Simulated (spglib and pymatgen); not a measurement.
This cell was written in a non-standard basis with a shifted origin.

```
Hf9Re4P
1.0
   11.64963    -3.45347     0.08235
   -7.25204    -3.44760    -2.88741
   -5.45377    -8.76475   -13.66430
Hf P Re
18 2 8
Cartesian
 -2.47963 -12.17207 -13.40966
  3.68403  -5.54228  -4.13791
  0.48731  -5.43693  -4.02947
 -5.34138  -6.20696  -5.89415
  1.80553 -10.13492 -11.70352
 -2.35861  -4.51719  -2.79410
  3.94250  -9.35989  -7.67928
 -0.79768  -7.98738  -7.72935
 -5.39655 -11.20903 -12.39189
 -5.10385  -8.05393 -11.73577
 -8.07073  -9.46437 -12.91704
 -7.75721  -8.27988  -9.96067
  4.97052  -3.30562  -2.24448
  8.22773  -7.32270  -5.97311
 -5.41847  -3.97093  -3.55637
  7.51765  -5.18774  -1.58058
 -0.93525  -1.83962  -1.77137
  2.16913  -6.57696  -6.54811
 -2.93645 -13.81772 -15.45615
  8.68448  -5.67709  -3.92665
 -0.55363  -8.82157 -10.67342
 -0.75209 -11.47123 -11.13517
 -5.34809  -7.21973  -8.79172
  0.57117 -12.47528 -13.25983
 -2.95089  -8.02069  -9.73264
 -2.92548  -9.94914 -11.61778
  5.17674  -7.01949  -6.12297
 -2.97623  -6.09216  -7.84737
```

**Question.** Determine the space group and list the independent atoms.

**Answer.** Hexagonal, point group 6/mmm, Pearson symbol hP28; the primitive cell holds 28 atoms. Sites, in one of the equivalent choices of origin:

Space group P6₃/mmc (No. 194); a = b = 8.5332 Å, c = 8.6506 Å, α = β = 90.00°, γ = 120.00°

```
atom  site  symmetry       x       y       z
----  ----  --------  ------  ------  ------
Hf     12k       .m.  0.1970  0.3939  0.0484
Hf      6h       mm2  0.5394  0.0788  0.2500
Re      6h       mm2  0.2180  0.1090  0.2500
Re      2a      -3m.  0.0000  0.0000  0.0000
P       2c      -6m2  0.3333  0.6667  0.2500
```

Structure: Materials Project mp-1193199, relaxed with DFT. Worked out with spglib and pymatgen to 0.01 Å.
